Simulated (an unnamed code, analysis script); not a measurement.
# FeGe: non-collinear orders

Aim: rank collinear and non-collinear patterns of moments in one cell of FeGe.

Program: the unnamed code. Level of theory: PBE, PAW set soft_1. Results are calculated unless marked as measured.

This is a report of a sequence of runs, with most program output left out.

The database entry behind the starting cell differs from later determinations by our own check (about 0.2 % short), so it need not match the best structure at ambient conditions.

## (1) The structure

Symmetry: P2_13, No. 198, cubic system. The conventional cell has a = 4.689 Å, b = 4.689 Å, c = 4.689 Å, α = 90.00°, β = 90.00°, γ = 90.00°. Nearest to Fe lie 7 Ge at 2.38 to 2.64 Å. Nearest to Ge lie 7 Fe at 2.38 to 2.64 Å. Farther neighbours are not listed.

The cell of this run holds 8 atoms, 4 of them with a starting moment; values «a cell» refer to the cell of the run in question.

## (2) The collinear state

The work starts on two spin channels, which tell the size of the moments.

input.yaml reads:

```yaml
crystal:
  lattice:
    - [4.689, 0.0, 0.0]
    - [0.0, 4.689, 0.0]
    - [0.0, 0.0, 4.689]
  atoms:
    - { symbol: Fe, position: [0.135, 0.135, 0.135], spin: 2.8 }
    - { symbol: Fe, position: [0.365, 0.865, 0.635], spin: 2.8 }
    - { symbol: Fe, position: [0.635, 0.365, 0.865], spin: 2.8 }
    - { symbol: Fe, position: [0.865, 0.635, 0.365], spin: 2.8 }
    - { symbol: Ge, position: [0.842, 0.842, 0.842] }
    - { symbol: Ge, position: [0.658, 0.158, 0.342] }
    - { symbol: Ge, position: [0.342, 0.658, 0.158] }
    - { symbol: Ge, position: [0.158, 0.342, 0.658] }
magnetization:
  spin_polarized: true
kpoints:
  mp_grid: { grid: [6, 6, 6] }
hamiltonian:
  xc: pbe
  pseudopotentials: { kind: paw, paw: { folder: soft_1 } }
scf:
  occupations: { method: fermi_dirac, width: 0.05 }
  max_iter: 120
  convergence: { dr2_threshold: 1.0e-08 }
  lower_state_search: "off"
output:
  write_density: true
  write_potential: true
  elf: true
  volumetric_format: npy
```

Started as:

```
> dft run input.yaml --threads 2 --pin off --max-ram 5632MiB --backend cpu --events-out ev --progress --plain --runs-dir out
```

Wall time 60 s (2 threads of Arm Neoverse V2, shared host); peak memory 0.54 GiB; 1.9 min of CPU time.

Spin moment in the atom's sphere by atom:

```csv
atom,spin moment in the atom's sphere (μB)
Fe1,1.17
Fe2,1.17
Fe3,1.17
Fe4,1.17
Ge5,-0.05
Ge6,-0.05
Ge7,-0.05
Ge8,-0.05
```

Tables count atoms from 1; parts of the log count from 0.

The run ends ferromagnetic, with a net moment of 4.24 μB a cell. Only this order was typed.

Spin density in the ac plane at fractional y = 0.135, with atoms of Fe and Ge within 0.2 Å of it.

Ten even steps from '0' (0.0 e/Å³) to '9' (2.0 e/Å³), each cell a mean:
```
00000000000000
00000000000000
00000000000000
00000000000000
00000000000000
00000000000000
00000000000000
00000000000000
00000000000000
00000000000000
03410000000000
28940000000000
26830000000000
02200000000000
```
Columns run along a (4.7 Å), rows up along c (4.7 Å). Atoms in or near the plane, at fractional coordinates: Fe at (0.13, 0.13), Ge at (0.66, 0.34).

Valence density in the ac plane at fractional y = 0.135, with atoms of Fe and Ge within 0.2 Å of it. It is the smooth field of the valence electrons, not physical close to the nuclei.

Values in e/Å³, 14 rows by 14 columns, each cell a mean:
```
 0  1  1  0  0  0  0  0  0  0  0  0  0  0
 0  0  0  0  0  0  0  0  0  0  0  0  0  0
 0  0  0  0  0  0  0  0  0  0  0  0  0  0
 0  0  0  0  0  0  0  0  0  0  0  0  0  0
 0  0  0  0  0  0  0  0  0  0  0  0  0  0
 0  0  0  0  0  0  0  0  0  0  0  0  0  0
 0  0  0  0  0  0  0  0  1  1  1  0  0  0
 0  0  0  0  0  0  0  1  3  6  3  1  0  0
 0  0  0  0  0  0  0  1 12 28 12  1  0  0
 1  1  1  1  0  0  0  1 11 25 11  1  0  0
 2  8 10  4  1  0  0  1  2  4  2  1  0  1
 6 20 25 10  1  0  0  0  0  1  1  0  0  1
 5 16 20  8  1  0  0  0  0  0  0  0  0  1
 1  5  6  2  1  0  0  0  0  0  0  0  0  0
```
Columns run along a (4.7 Å), rows up along c (4.7 Å). Atoms in or near the plane, at fractional coordinates: Fe at (0.13, 0.13), Ge at (0.66, 0.34).

ELF in the ac plane at fractional y = 0.135, with atoms of Fe and Ge within 0.2 Å of it. It is the smooth field of the valence electrons, not physical close to the nuclei.

Ten even steps from '0' (0.17) to '9' (0.84), each cell a mean:
```
00000110001232
21222210001233
33443211001223
23443221111111
23443212322100
13443223443100
13443234433210
12333343101221
10012342010233
00100342010342
24520143212431
38951034434420
37840023333310
03310011112220
```
Columns run along a (4.7 Å), rows up along c (4.7 Å). Atoms in or near the plane, at fractional coordinates: Fe at (0.13, 0.13), Ge at (0.66, 0.34).

## (3) The same state on a denser mesh

Levels at the Fermi energy are partly filled, so moments and energy differences can hang on the k-mesh, and the state is solved again on a denser one.

input.yaml, the sections that differ from step 2:

```yaml
crystal:
  lattice:
    - [4.689, 0.0, 0.0]
    - [0.0, 4.689, 0.0]
    - [0.0, 0.0, 4.689]
  atoms:
    - { symbol: Fe, position: [0.135, 0.135, 0.135], spin: 1.17 }
    - { symbol: Fe, position: [0.365, 0.865, 0.635], spin: 1.17 }
    - { symbol: Fe, position: [0.635, 0.365, 0.865], spin: 1.17 }
    - { symbol: Fe, position: [0.865, 0.635, 0.365], spin: 1.17 }
    - { symbol: Ge, position: [0.842, 0.842, 0.842] }
    - { symbol: Ge, position: [0.658, 0.158, 0.342] }
    - { symbol: Ge, position: [0.342, 0.658, 0.158] }
    - { symbol: Ge, position: [0.158, 0.342, 0.658] }
kpoints:
  mp_grid: { grid: [8, 8, 8] }
basis:
  ecutwfc: 420.0
checkpoint:
  read: start
  write: ck
  compress: false
  write_wavefunctions: false
  write_every: 100000
# magnetization, hamiltonian, scf: as in step 2
# output: removed
```

Started as:

```
> dft run input.yaml --threads 4 --pin off --max-ram 11264MiB --backend cpu --events-out ev --progress --plain --runs-dir out
```

It took 19 s on 4 threads; peak memory 0.74 GiB.

Spin moment in the atom's sphere by atom:

```csv
atom,spin moment in the atom's sphere (μB)
Fe1,1.18
Fe2,1.18
Fe3,1.18
Fe4,1.18
Ge5,-0.06
Ge6,-0.06
Ge7,-0.06
Ge8,-0.06
```

The run ends ferromagnetic, with a net moment of 4.28 μB a cell, against 4.24 μB on the first mesh.

Signs and angles in the names of the patterns follow the order of the magnetic atoms in the input, which need not be their order in space.

In the spinor runs that follow the search for lower states is off.

## (4) Start: ferro

The parallel pattern comes first.

input.yaml, the sections that differ from step 3:

```yaml
crystal:
  lattice:
    - [4.689, 0.0, 0.0]
    - [0.0, 4.689, 0.0]
    - [0.0, 0.0, 4.689]
  atoms:
    - { symbol: Fe, position: [0.135, 0.135, 0.135], spin: 1.18, spin_axis: [0.0, 0.0, 1.0] }
    - { symbol: Fe, position: [0.365, 0.865, 0.635], spin: 1.18, spin_axis: [0.0, 0.0, 1.0] }
    - { symbol: Fe, position: [0.635, 0.365, 0.865], spin: 1.18, spin_axis: [0.0, 0.0, 1.0] }
    - { symbol: Fe, position: [0.865, 0.635, 0.365], spin: 1.18, spin_axis: [0.0, 0.0, 1.0] }
    - { symbol: Ge, position: [0.842, 0.842, 0.842] }
    - { symbol: Ge, position: [0.658, 0.158, 0.342] }
    - { symbol: Ge, position: [0.342, 0.658, 0.158] }
    - { symbol: Ge, position: [0.158, 0.342, 0.658] }
magnetization:
  noncollinear: true
# kpoints, hamiltonian, scf, basis: as in step 3
# checkpoint: removed
```

Started as:

```
> dft run input.yaml --threads 2 --pin off --max-ram 5632MiB --backend cpu --events-out ev --progress --plain --runs-dir out
```

Run time: 2.2 min. Hardware: 2 threads; peak memory 1.3 GiB; 4.5 min of CPU time.

It ends ferromagnetic; the largest site carries 1.18 μB.

Spin moment in the atom's sphere by atom:

```csv
atom,x (μB),y (μB),z (μB),size
Fe1,0.00,0.00,1.18,1.18
Fe2,0.00,0.00,1.18,1.18
Fe3,0.00,0.00,1.18,1.18
Fe4,0.00,0.00,1.18,1.18
Ge5,0.00,0.00,-0.06,0.06
Ge6,0.00,0.00,-0.06,0.06
Ge7,0.00,0.00,-0.06,0.06
Ge8,0.00,0.00,-0.06,0.06
```

## (5) Start: tetrahedral

A symmetric pattern; a run keeps it where it is stationary.

input.yaml, the sections that differ from step 4:

```yaml
crystal:
  lattice:
    - [4.689, 0.0, 0.0]
    - [0.0, 4.689, 0.0]
    - [0.0, 0.0, 4.689]
  atoms:
    - { symbol: Fe, position: [0.135, 0.135, 0.135], spin: 1.18, spin_axis: [0.57735, 0.57735, 0.57735] }
    - { symbol: Fe, position: [0.365, 0.865, 0.635], spin: 1.18, spin_axis: [0.57735, -0.57735, -0.57735] }
    - { symbol: Fe, position: [0.635, 0.365, 0.865], spin: 1.18, spin_axis: [-0.57735, 0.57735, -0.57735] }
    - { symbol: Fe, position: [0.865, 0.635, 0.365], spin: 1.18, spin_axis: [-0.57735, -0.57735, 0.57735] }
    - { symbol: Ge, position: [0.842, 0.842, 0.842] }
    - { symbol: Ge, position: [0.658, 0.158, 0.342] }
    - { symbol: Ge, position: [0.342, 0.658, 0.158] }
    - { symbol: Ge, position: [0.158, 0.342, 0.658] }
output:
  write_density: true
  write_potential: true
  elf: true
  volumetric_format: npy
# kpoints, hamiltonian, scf, basis, magnetization: as in step 4
```

The job ended after 5.2 min (2 threads; peak memory 1.6 GiB; 10 min of CPU time).

It ends non-coplanar compensated; the largest site carries 0.953 μB.

Spin moment in the atom's sphere by atom:

```csv
atom,x (μB),y (μB),z (μB),size
Fe1,0.550,0.550,0.550,0.953
Fe2,0.550,-0.550,-0.550,0.953
Fe3,-0.550,0.550,-0.550,0.953
Fe4,-0.550,-0.550,0.550,0.953
Ge5,0.002,0.002,0.002,0.004
Ge6,0.002,-0.002,-0.002,0.004
Ge7,-0.002,0.002,-0.002,0.004
Ge8,-0.002,-0.002,0.002,0.004
```

For the largest spin moment in the atom's sphere, step 4 gave 1.18 μB; this run, with other starting moments and pattern tetrahedral, gives 0.953 μB (-20 %).

## (6) Start: 90 degrees in a plane

input.yaml, the sections that differ from step 5:

```yaml
crystal:
  lattice:
    - [4.689, 0.0, 0.0]
    - [0.0, 4.689, 0.0]
    - [0.0, 0.0, 4.689]
  atoms:
    - { symbol: Fe, position: [0.135, 0.135, 0.135], spin: 1.18, spin_axis: [1.0, 0.0, 0.0] }
    - { symbol: Fe, position: [0.365, 0.865, 0.635], spin: 1.18, spin_axis: [0.0, 1.0, 0.0] }
    - { symbol: Fe, position: [0.635, 0.365, 0.865], spin: 1.18, spin_axis: [-1.0, 0.0, 0.0] }
    - { symbol: Fe, position: [0.865, 0.635, 0.365], spin: 1.18, spin_axis: [0.0, -1.0, 0.0] }
    - { symbol: Ge, position: [0.842, 0.842, 0.842] }
    - { symbol: Ge, position: [0.658, 0.158, 0.342] }
    - { symbol: Ge, position: [0.342, 0.658, 0.158] }
    - { symbol: Ge, position: [0.158, 0.342, 0.658] }
# kpoints, hamiltonian, scf, basis, magnetization: as in step 5
# output: removed
```

The job ended after 43 min (2 threads; peak memory 2.7 GiB).

The run was cut off at the time left to it in the session, and no result is taken from it.

## (7) Start: random 1

Random directions favour no pattern, so the moments can find one that was not thought of.

input.yaml, the sections that differ from step 6:

```yaml
crystal:
  lattice:
    - [4.689, 0.0, 0.0]
    - [0.0, 4.689, 0.0]
    - [0.0, 0.0, 4.689]
  atoms:
    - { symbol: Fe, position: [0.135, 0.135, 0.135], spin: 1.18, spin_axis: [0.48458, 0.033643, -0.8741] }
    - { symbol: Fe, position: [0.365, 0.865, 0.635], spin: 1.18, spin_axis: [-0.210034, 0.319041, -0.924175] }
    - { symbol: Fe, position: [0.635, 0.365, 0.865], spin: 1.18, spin_axis: [0.587188, -0.781393, -0.21127] }
    - { symbol: Fe, position: [0.865, 0.635, 0.365], spin: 1.18, spin_axis: [-0.026278, 0.918234, 0.395166] }
    - { symbol: Ge, position: [0.842, 0.842, 0.842] }
    - { symbol: Ge, position: [0.658, 0.158, 0.342] }
    - { symbol: Ge, position: [0.342, 0.658, 0.158] }
    - { symbol: Ge, position: [0.158, 0.342, 0.658] }
# kpoints, hamiltonian, scf, basis, magnetization: as in step 6
```

Started as:

```
> dft run input.yaml --threads 4 --pin off --max-ram 11264MiB --backend cpu --events-out ev --progress --plain --runs-dir out
```

Elapsed: 28 min, on 4 threads; peak memory 9.5 GiB.

It ends ferromagnetic; the largest site carries 1.18 μB.

Spin moment in the atom's sphere by atom:

```csv
atom,x (μB),y (μB),z (μB),size
Fe1,0.54,0.34,-0.99,1.18
Fe2,0.54,0.34,-0.99,1.18
Fe3,0.54,0.34,-0.99,1.18
Fe4,0.54,0.34,-0.99,1.18
Ge5,-0.03,-0.02,0.05,0.06
Ge6,-0.03,-0.02,0.05,0.06
Ge7,-0.03,-0.02,0.05,0.06
Ge8,-0.03,-0.02,0.05,0.06
```

## (8) Start: random 2

input.yaml, the sections that differ from step 7:

```yaml
crystal:
  lattice:
    - [4.689, 0.0, 0.0]
    - [0.0, 4.689, 0.0]
    - [0.0, 0.0, 4.689]
  atoms:
    - { symbol: Fe, position: [0.135, 0.135, 0.135], spin: 1.18, spin_axis: [-0.493435, 0.029217, 0.869292] }
    - { symbol: Fe, position: [0.365, 0.865, 0.635], spin: 1.18, spin_axis: [-0.266048, 0.004528, 0.963949] }
    - { symbol: Fe, position: [0.635, 0.365, 0.865], spin: 1.18, spin_axis: [0.48455, 0.053862, 0.873104] }
    - { symbol: Fe, position: [0.865, 0.635, 0.365], spin: 1.18, spin_axis: [0.856585, -0.284726, 0.43034] }
    - { symbol: Ge, position: [0.842, 0.842, 0.842] }
    - { symbol: Ge, position: [0.658, 0.158, 0.342] }
    - { symbol: Ge, position: [0.342, 0.658, 0.158] }
    - { symbol: Ge, position: [0.158, 0.342, 0.658] }
# kpoints, hamiltonian, scf, basis, magnetization: as in step 7
```

It took 16 min on 4 threads; peak memory 9.5 GiB.

The run was cut off at the time left to it in the session, and no result is taken from it.

## (9) Side runs that gave no result

| changed | outcome |
| --- | --- |
| none (memory cap of the command) | refused or stopped by the program |

## (10) Ranking

The last two columns average e·e over the pairs of the two nearest shells of magnetic atoms: 1 is parallel, −1 opposed.

The states reached:

```csv
start,final state,energy (meV/magnetic atom),net moment (μB/cell),mean moment (μB),least moment (μB),typed angles to the first (deg),final angles to the first (deg),triple product of the first three,"mean cosine, nearest magnetic neighbours",second shell
ferro,ferromagnetic,0,4.283,1.184,1.184,0 0 0,0 0 0,0,1,1
tetrahedral,non-coplanar compensated,51.3,0,0.9527,0.9527,109 109 109,109 109 109,0.7698,-0.33,-0.33
random 1,ferromagnetic,0,4.283,1.184,1.184,44 64 109,0 0 0,0,1,1
```

## (11) Summary of results

* lowest state found: ferromagnetic
* mean cosine between nearest magnetic neighbours there: 1.0
* net moment of the lowest state: 4.28 μB a cell
* mean moment in the lowest state: 1.18 μB

What this shows: The lowest state found is ferromagnetic, reached from the start «ferro», 51.3 meV a magnetic atom under the next one (non-coplanar compensated). 2 of the 3 converged starts end within 0.1 meV of the lowest. 1 start left the typed angles, so their energies belong to the state reached. No result came from «90 degrees in a plane», «random 2» and «collinear ++--» (not run). Without spin–orbit coupling only the angles between moments count. Only the listed patterns were tried. The 5 spinor runs took 1.6 h of wall time, added up. Energies are free energies at a smearing of 0.05 eV, and with partly filled levels differences shift, at times strongly, as the smearing goes to zero. In doubt: the program's search for lower states was switched off, so a lower magnetic state than those reached may exist.

[Logs and program files are shortened in this print: banners, set-up blocks, solver, clock and traceback lines can be left out without a mark of their own.]

[Logs are printed without paths, hosts, clocks, repeated set-up lines and the standing remarks that a program may print on its own settings, such as how far it seeks lower states.]

[Hosts, paths, dates, database ids (printed as entryN), source tags and the programs' standing remarks are cut or masked in the printed files.]
